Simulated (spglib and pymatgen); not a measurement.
# ScH11(IO3)2: a form to analyse

An unreduced description of a crystal follows.

```yaml
crystal:
  lattice:
    - [2.93337, -3.95610, 12.09404]
    - [-1.41893, 4.49659, 13.22383]
    - [-1.70396, -6.22481, 5.24823]
  atoms:
    - { symbol: H, position: [0.61875, 0.88243, 0.98416] }
    - { symbol: H, position: [0.50755, 0.45363, 0.66016] }
    - { symbol: H, position: [0.99635, 0.97463, 0.65496] }
    - { symbol: H, position: [0.84135, 0.51373, 0.42946] }
    - { symbol: H, position: [0.61725, 0.08173, 0.20946] }
    - { symbol: H, position: [0.72765, 0.89573, 0.41046] }
    - { symbol: H, position: [0.78495, 0.32023, 0.48196] }
    - { symbol: H, position: [0.55995, 0.65723, 0.13796] }
    - { symbol: H, position: [0.83735, 0.52383, 0.95976] }
    - { symbol: H, position: [0.90865, 0.77103, 0.69936] }
    - { symbol: H, position: [0.92655, 0.74443, 0.15446] }
    - { symbol: H, position: [0.41835, 0.23303, 0.46546] }
    - { symbol: H, position: [0.79585, 0.29303, 0.90716] }
    - { symbol: H, position: [0.43625, 0.20643, 0.92056] }
    - { symbol: H, position: [0.50355, 0.46373, 0.19046] }
    - { symbol: H, position: [0.30635, 0.90983, 0.01476] }
    - { symbol: H, position: [0.54905, 0.68443, 0.71276] }
    - { symbol: H, position: [0.18725, 0.64793, 0.19336] }
    - { symbol: H, position: [0.34855, 0.00283, 0.96496] }
    - { symbol: H, position: [0.15765, 0.32953, 0.42656] }
    - { symbol: H, position: [0.72615, 0.09503, 0.63576] }
    - { symbol: H, position: [0.03855, 0.06763, 0.60516] }
    - { symbol: I, position: [0.13115, 0.29333, 0.99886] }
    - { symbol: I, position: [0.26175, 0.08783, 0.47336] }
    - { symbol: I, position: [0.21375, 0.68413, 0.62106] }
    - { symbol: I, position: [0.08315, 0.88963, 0.14656] }
    - { symbol: O, position: [0.78875, 0.79783, 0.36276] }
    - { symbol: O, position: [0.61965, 0.36963, 0.66286] }
    - { symbol: O, position: [0.77275, 0.80573, 0.77836] }
    - { symbol: O, position: [0.61815, 0.36973, 0.03746] }
    - { symbol: O, position: [0.15955, 0.40453, 0.37216] }
    - { symbol: O, position: [0.57215, 0.17173, 0.84156] }
    - { symbol: O, position: [0.72675, 0.60773, 0.58246] }
    - { symbol: O, position: [0.18535, 0.57293, 0.24776] }
    - { symbol: O, position: [0.72525, 0.60783, 0.95706] }
    - { symbol: O, position: [0.92275, 0.08143, 0.67106] }
    - { symbol: O, position: [0.55615, 0.17963, 0.25716] }
    - { symbol: O, position: [0.42215, 0.89603, 0.94886] }
    - { symbol: Sc, position: [0.49565, 0.32063, 0.03246] }
    - { symbol: Sc, position: [0.84925, 0.65683, 0.58746] }
```

Reduce this cell to its standard setting and name the space group.

Triclinic, point group -1, Pearson symbol aP40; the primitive cell holds 40 atoms. Sites, in one of the equivalent choices of origin:

Space group P-1 (No. 2); a = 8.318 Å, b = 8.574 Å, c = 9.073 Å, α = 74.62°, β = 66.64°, γ = 78.76°

```json
[
 {"atom": "Sc", "site": "2i", "symmetry": "1", "x": "0.9543", "y": "0.3449", "z": "0.1681"},
 {"atom": "H", "site": "2i", "symmetry": "1", "x": "0.1018", "y": "0.3260", "z": "0.8408"},
 {"atom": "H", "site": "2i", "symmetry": "1", "x": "0.1689", "y": "0.8098", "z": "0.4859"},
 {"atom": "H", "site": "2i", "symmetry": "1", "x": "0.8387", "y": "0.0550", "z": "0.4211"},
 {"atom": "H", "site": "2i", "symmetry": "1", "x": "0.1256", "y": "0.5185", "z": "0.2823"},
 {"atom": "H", "site": "2i", "symmetry": "1", "x": "0.1205", "y": "0.3400", "z": "0.3937"},
 {"atom": "H", "site": "2i", "symmetry": "1", "x": "0.3147", "y": "0.2000", "z": "0.0351"},
 {"atom": "H", "site": "2i", "symmetry": "1", "x": "0.2155", "y": "0.0560", "z": "0.1685"},
 {"atom": "H", "site": "2i", "symmetry": "1", "x": "0.7884", "y": "0.1939", "z": "0.0250"},
 {"atom": "H", "site": "2i", "symmetry": "1", "x": "0.7794", "y": "0.0723", "z": "0.1957"},
 {"atom": "H", "site": "2i", "symmetry": "1", "x": "0.5986", "y": "0.5098", "z": "0.2557"},
 {"atom": "H", "site": "2i", "symmetry": "1", "x": "0.3443", "y": "0.5378", "z": "0.5930"},
 {"atom": "I", "site": "2i", "symmetry": "1", "x": "0.2527", "y": "0.1884", "z": "0.5991"},
 {"atom": "I", "site": "2i", "symmetry": "1", "x": "0.3524", "y": "0.7367", "z": "0.1954"},
 {"atom": "O", "site": "2i", "symmetry": "1", "x": "0.0493", "y": "0.4029", "z": "0.9158"},
 {"atom": "O", "site": "2i", "symmetry": "1", "x": "0.8886", "y": "0.1570", "z": "0.4073"},
 {"atom": "O", "site": "2i", "symmetry": "1", "x": "0.0687", "y": "0.4173", "z": "0.3170"},
 {"atom": "O", "site": "2i", "symmetry": "1", "x": "0.1999", "y": "0.1719", "z": "0.1191"},
 {"atom": "O", "site": "2i", "symmetry": "1", "x": "0.8268", "y": "0.1733", "z": "0.1190"},
 {"atom": "O", "site": "2i", "symmetry": "1", "x": "0.6691", "y": "0.4254", "z": "0.3091"}
]
```

Coordinates from mp-1203306 of the Materials Project (computed, not measured). Analysis: spglib and pymatgen, 0.01 Å.
